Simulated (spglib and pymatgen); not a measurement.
## MgCrF6 structure problem

Space group R-3, hexagonal axes (No. 148); a = b = 4.9860 Å, c = 13.2040 Å, α = β = 90.00°, γ = 120.00°

```json
[
 {"atom": "Mg", "site": "3b", "symmetry": "-3.", "x": "0.0000", "y": "0.0000", "z": "0.5000"},
 {"atom": "Cr", "site": "3a", "symmetry": "-3.", "x": "0.0000", "y": "0.0000", "z": "0.0000"},
 {"atom": "F", "site": "18f", "symmetry": "1", "x": "0.3914", "y": "0.0157", "z": "0.2531"}
]
```

Compute the powder pattern for Co Kα radiation (λ = 1.79026 Å).

Simulated powder pattern, Co Kα, λ = 1.79026 Å (kinematic, ideal powder, no thermal factors, no anomalous dispersion; the 30 strongest lines at most, above 1 %, up to 2θ = 90°):

| 2θ (°) | d (Å) | I/Imax (%) | hkl |
|---|---|---|---|
| 23.47 | 4.401 | 7.0 | (0003) |
| 25.20 | 4.104 | 18 | (1 0 -1 1) |
| 28.68 | 3.614 | 100 | (0 1 -1 2) |
| 39.92 | 2.622 | 15 | (1 0 -1 4) |
| 42.08 | 2.493 | 2.3 | (1 1 -2 0) |
| 46.82 | 2.253 | 1.3 | (0 1 -1 5) |
| 48.74 | 2.169 | 38 | (1 1 -2 3)+(2 -1 -1 3) |
| 51.72 | 2.052 | 2.2 | (2 0 -2 2) |
| 59.39 | 1.807 | 18 | (0 2 -2 4) |
| 65.72 | 1.650 | 29 | (1 1 -2 6)+(2 -1 -1 6) |
| 67.10 | 1.620 | 3.2 | (2 1 -3 1)+(3 -1 -2 1) |
| 68.80 | 1.584 | 10.0 | (1 2 -3 2)+(3 -2 -1 2) |
| 70.99 | 1.542 | 2.6 | (0 1 -1 8) |
| 75.45 | 1.463 | 7.2 | (2 1 -3 4)+(3 -1 -2 4) |
| 76.91 | 1.439 | 12 | (3 0 -3 0) |
| 80.29 | 1.388 | 2.6 | (1 2 -3 5)+(3 -2 -1 5) |
| 86.10 | 1.311 | 5.7 | (2 0 -2 8) |

Coordinates from mp-554955 of the Materials Project (computed, not measured). By spglib and pymatgen, symprec 0.01 Å.
